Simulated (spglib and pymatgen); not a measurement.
This cell was written in a non-standard basis with a shifted origin.

```cif
data_Cu4KSb2
_chemical_formula_sum 'Cu4 K1 Sb2'
_space_group_name_H-M_alt 'P 1'
_space_group_IT_number 1
_cell_length_a 9.47025
_cell_length_b 18.45445
_cell_length_c 9.47024
_cell_angle_alpha 13.008
_cell_angle_beta 26.016
_cell_angle_gamma 22.730
loop_
_space_group_symop_operation_xyz
  'x, y, z'
loop_
_atom_site_label
_atom_site_type_symbol
_atom_site_fract_x
_atom_site_fract_y
_atom_site_fract_z
_atom_site_occupancy
Cu1 Cu 0.02006 0.46335 0.01710 1
Cu2 Cu 0.42201 0.86531 0.01710 1
Cu3 Cu 0.32974 0.77304 0.01710 1
Cu4 Cu 0.73170 0.17499 0.01710 1
K1 K 0.87588 0.31917 0.01710 1
Sb1 Sb 0.11722 0.56051 0.01710 1
Sb2 Sb 0.63454 0.07783 0.01710 1
```

Determine the space group and list the independent atoms.

Trigonal, point group -3m, Pearson symbol hR7; the primitive cell holds 7 atoms. Sites, in one of the equivalent choices of origin:

Space group R-3m, hexagonal axes (No. 166); a = b = 4.2633 Å, c = 27.4343 Å, α = β = 90.00°, γ = 120.00°

```json
[
 {"atom": "K", "site": "3a", "symmetry": "-3m", "x": "0.0000", "y": "0.0000", "z": "0.0000"},
 {"atom": "Cu", "site": "6c", "symmetry": "3m", "x": "0.0000", "y": "0.0000", "z": "0.1442"},
 {"atom": "Cu", "site": "6c", "symmetry": "3m", "x": "0.0000", "y": "0.0000", "z": "0.4539"},
 {"atom": "Sb", "site": "6c", "symmetry": "3m", "x": "0.0000", "y": "0.0000", "z": "0.2413"}
]
```

Structure: Materials Project mp-1078005, relaxed with DFT. Worked out with spglib and pymatgen to 0.01 Å.
